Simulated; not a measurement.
DFT, PBE, plane waves, the program's default PAW files: diamond-structure Si, atoms displaced (Si16), 16 atoms. Basis and mesh were picked for this test and aren't claimed converged.

```
Quantity                                                Result
-----------------------------  -------------------------------
cell                           7.68, 7.68, 7.68 Å; 60, 60, 60°
distance to the nearest atom                    2.26 to 2.34 Å
task                                              single point
k mesh                                                   4×4×4
hamiltonian.xc                                             pbe
kind of files                                              paw
scf.occupations.method                                   fixed
output.forces                                             true
memory maximum (--max-ram)                              600GiB
accuracy                                      medium (default)
basis.precision                                 auto (default)
basis.xc_grid                                      2 (default)
scf.eigensolver.kind                            auto (default)
scf.mixing.algorithm                            auto (default)
scf.mixing.preconditioner                       auto (default)
scf.convergence.dr2_threshold            3.20383e-07 (default)
scf.lower_state_search                         light (default)
k-points after symmetry                                     36
bands at the start                                          48
electrons                                                   64
plane waves at Γ                                          6231
cutoff (eV)                                                420
FFT grid                                              54×54×54
symmetry operations                                          1
```

Machine: one whole node with four NVIDIA GB200 cards and two Grace (Neoverse V2) sockets of 72 cores, of which 136 in all may be used; each card has its host threads on the socket beside it.

Times are medians of repeated runs, from launch to exit, start-up of the cards included. No other job ran on the node; its own services took about 4 cores, and under one core (or 1.5 %) of those that a run was pinned to. Processes are pinned to neighbouring cores unless said otherwise. The build: release build for Arm (Neoverse V2), with CUDA, one process with threads; another build can shift the numbers. Scratch files lie in a memory file system.

Started as
```bash
OMP_NUM_THREADS=32 DFT_TIMINGS=1 dft run --backend cuda --devices 1 --threads 32 --max-ram 600GiB --events-out run.ndjson --runs-dir run.runs --progress --plain run.yaml
```
(1 card, 32 host threads) it takes 1.2 s and 6 SCF iterations.

Q: Estimate the wall time with 1 card, 4 host threads.

A: About 1.3 s (5 runs within 10 %): level within 8 % or the scatter of repeats. As resolved by the program: eigensolver slots 18 against 4. Launch, exit and the like take 0.51 s of the 1.2 s. Change in the result: energy equal as printed, forces (largest component) equal as printed.

Keys are those of the program.
